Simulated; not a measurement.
The program is run on ZnO (P6_3mc, 12 atoms in the cell), and the run fails. The aim is a self-consistent single point with DFT, PBE, plane waves, PAW files.

The input file:

Input for the program:
```yaml
crystal:
  lattice:
    - [3.14299700, 0.00000000, 0.00000000]
    - [-1.57149800, 2.72191500, 0.00000000]
    - [0.00000000, 0.00000000, 15.42255300]
  atoms:
    - { symbol: Zn, position: [0.00000000, 0.00000000, 0.00000000] }
    - { symbol: Zn, position: [0.00000000, 0.00000000, 0.50000000] }
    - { symbol: Zn, position: [0.66666700, 0.33333300, 0.83325000] }
    - { symbol: Zn, position: [0.33333300, 0.66666700, 0.33325000] }
    - { symbol: Zn, position: [0.66666700, 0.33333300, 0.16650000] }
    - { symbol: Zn, position: [0.33333300, 0.66666700, 0.66650000] }
    - { symbol: O, position: [0.00000000, 0.00000000, 0.87460000] }
    - { symbol: O, position: [0.00000000, 0.00000000, 0.37460000] }
    - { symbol: O, position: [0.66666700, 0.33333300, 0.70785000] }
    - { symbol: O, position: [0.33333300, 0.66666700, 0.20785000] }
    - { symbol: O, position: [0.66666700, 0.33333300, 0.04150000] }
    - { symbol: O, position: [0.33333300, 0.66666700, 0.54150000] }
basis:
  ecutwfc: 30
kpoints:
  mp_grid: { grid: [6, 6, 1] }
hamiltonian:
  xc: pbe
  pseudopotentials: { paw: { folder: ./paw }, kind: paw }
scf:
  occupations: { method: fermi_dirac, width: 0.1 eV }
output:
  forces: true
  eigenvalues: true
  stress: true
```

Log, with long lists cut:

```
Error: inconsistent input (basis.ecutwfc, kpoints): the smallest per-k basis holds n_pw = 44 plane waves (k-point 3, counted from 0 among those solved) but the deck needs at least 55 band(s) per channel, and no run solves more bands than the smallest per-k basis has plane waves; raise basis.ecutwfc until the smallest per-k basis, which caps the automatic band count, holds at least 55 plane waves
```

From the messages shown, name the fault and mend the input.

The fault is this: a cutoff meant in Ry typed as a bare number, read as eV; here the program stops on it instead of giving results. To fix it, convert the value to the unit that the key expects. The program stopped before any SCF iteration.

An input that runs soundly differs in these lines (not the only fix; some lines may just follow from the change or write a value another way):
```diff
-  ecutwfc: 30
+  ecutwfc: 420.0 eV
```

With that input, the run converged in 10 iterations: free energy E − TS (on the zero of these files) -23320.1939 eV; gap on the k-point mesh 0.81 eV; pressure 18.94 GPa; largest force (vector length) 0.113 eV/Å (DFT, PBE, plane waves, PAW files).

On the sound input: the starting cell was generated: these elements placed on a structure prototype, without a prior relaxation; it need not be a known phase or ordering of this composition. Its lattice was rescaled by a random factor within 2.5 % of one. With a pressure of about 19 GPa the cell is away from its equilibrium volume at this level. The program's pressure includes its estimate of the finite-basis (Pulay) stress.
